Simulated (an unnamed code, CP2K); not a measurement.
A CP2K input for a self-consistent single point of MgH2 (P1, 3 atoms in the cell) (DFT LDA (Pade form), GPW, DZVP-MOLOPT-SR-GTH basis, GTH-PADE potentials (GTH_POTENTIALS)):

```
&GLOBAL
  PROJECT scf
  RUN_TYPE ENERGY_FORCE
  PRINT_LEVEL LOW
&END GLOBAL
&FORCE_EVAL
  METHOD Quickstep
  STRESS_TENSOR ANALYTICAL
  &DFT
    BASIS_SET_FILE_NAME BASIS_MOLOPT
    POTENTIAL_FILE_NAME GTH_POTENTIALS
    &QS
      METHOD GPW
      EPS_DEFAULT 1E-11
    &END QS
    &MGRID
      CUTOFF 1000
      REL_CUTOFF 50
      NGRIDS 5
    &END MGRID
    &SCF
      SCF_GUESS ATOMIC
      EPS_SCF 1E-6
      MAX_SCF 100
      ADDED_MOS 4
      &DIAGONALIZATION
        ALGORITHM STANDARD
      &END DIAGONALIZATION
      &MIXING
        METHOD BROYDEN_MIXING
        ALPHA 0.2
        NBUFFER 10
        BETA 1.5
      &END MIXING
      &SMEAR ON
        METHOD FERMI_DIRAC
        ELECTRONIC_TEMPERATURE [K] 580.23
      &END SMEAR
    &END SCF
    &KPOINTS
      SCHEME MONKHORST-PACK 11 11 11
    &END KPOINTS
    &XC
      &XC_FUNCTIONAL PADE
      &END XC_FUNCTIONAL
    &END XC
    &PRINT
      &MO
        EIGENVALUES T
        OCCUPATION_NUMBERS T
        NDIGITS 8
        FILENAME mo
        &EACH
          QS_SCF 0
        &END EACH
        ADD_LAST NUMERIC
      &END MO
      &MULLIKEN OFF
      &END MULLIKEN
    &END PRINT
  &END DFT
  &SUBSYS
    &CELL
      A 3.36733400 0.00000000 0.00000000
      B 1.68366700 2.91619700 0.00000000
      C 1.68366700 0.97206600 2.74941700
      PERIODIC XYZ
    &END CELL
    &COORD
      SCALED
      Mg      -0.00287300     0.01380200    -0.03683800
      H        0.76024500     0.76122400     0.73891200
      H        0.24262800     0.22497400     0.29792500
    &END COORD
    &KIND Mg
      BASIS_SET DZVP-MOLOPT-SR-GTH-q10
      POTENTIAL GTH-PADE-q10
    &END KIND
    &KIND H
      BASIS_SET DZVP-MOLOPT-SR-GTH-q1
      POTENTIAL GTH-PADE-q1
    &END KIND
  &END SUBSYS
  &PRINT
    &FORCES ON
    &END FORCES
    &STRESS_TENSOR ON
    &END STRESS_TENSOR
  &END PRINT
&END FORCE_EVAL
```

**Question.** Translate this input to the unnamed code.

**Answer.** One input that does it (others would too):

Input for the unnamed code:
```yaml
# MgH2
crystal:
  lattice:
    - [0.00000000, 2.38106500, 2.38106500]
    - [2.38106500, 0.00000000, 2.38106500]
    - [2.38106500, 2.38106500, 0.00000000]
  atoms:
    - { symbol: Mg, position: [-0.00287300, 0.01380200, -0.03683800] }
    - { symbol: H, position: [0.76024500, 0.76122400, 0.73891200] }
    - { symbol: H, position: [0.24262800, 0.22497400, 0.29792500] }
kpoints:
  mp_grid: { grid: [11, 11, 11] }
hamiltonian:
  xc: lda
  pseudopotentials: { paw: { folder: ./paw }, kind: paw }
scf:
  occupations: { method: fermi_dirac, width: 0.05 }
output:
  forces: true
  eigenvalues: true
  stress: true
```

Basis settings and potentials, where a program has them, do not carry over. This input uses DFT, LDA (PW92), plane waves, PAW files made with PBE. LDA parametrisations can differ slightly between programs.

The starting cell comes from a database of computed structures (which also holds hypothetical and non-ambient phases and stackings), without a prior relaxation at this level. Its atoms were displaced at random from the sites of space group no. 225.
